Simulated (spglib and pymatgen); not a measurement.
```yaml
crystal:
  lattice:
    - [-2.53404, 2.53404, 5.70578]
    - [2.53404, -2.53404, 5.70578]
    - [2.53404, 2.53404, -5.70578]
  atoms:
    - { symbol: Y, position: [0.25000, 0.75000, 0.50000] }
    - { symbol: Y, position: [0.50000, 0.50000, 0.00000] }
    - { symbol: Cr, position: [0.00000, 0.00000, 0.00000] }
    - { symbol: Cr, position: [0.75000, 0.25000, 0.50000] }
    - { symbol: O, position: [0.66484, 0.06685, 0.88671] }
    - { symbol: O, position: [0.93315, 0.81986, 0.59799] }
    - { symbol: O, position: [0.18014, 0.77813, 0.11329] }
    - { symbol: O, position: [0.22187, 0.33516, 0.40201] }
    - { symbol: O, position: [0.81685, 0.43014, 0.90201] }
    - { symbol: O, position: [0.56986, 0.47187, 0.38671] }
    - { symbol: O, position: [0.52813, 0.91484, 0.09799] }
    - { symbol: O, position: [0.08516, 0.18315, 0.61329] }
```

Task: Convert this structure to an XYZ file.

Result: 
```xyz
12
Lattice="-2.5340 2.5340 5.7058 2.5340 -2.5340 5.7058 2.5340 2.5340 -5.7058" Properties=species:S:1:pos:R:3 pbc="T T T"
Y      2.5340     0.0000     2.8529
Y      0.0000     0.0000     5.7058
Cr     0.0000     0.0000     0.0000
Cr     0.0000     2.5340     2.8529
O      0.7316     3.7623    -0.8845
O      1.2283     1.8024     6.5903
O      1.8024    -1.2283     4.8213
O      1.3058     0.7316     0.8845
O      1.3058     3.2657     1.9684
O      0.7316     1.2283     3.7374
O      1.2283    -0.7316     7.6742
O      1.8024     1.3058    -1.9684
```

Structure: Materials Project mp-555657, relaxed with DFT. By spglib and pymatgen, symprec 0.01 Å.
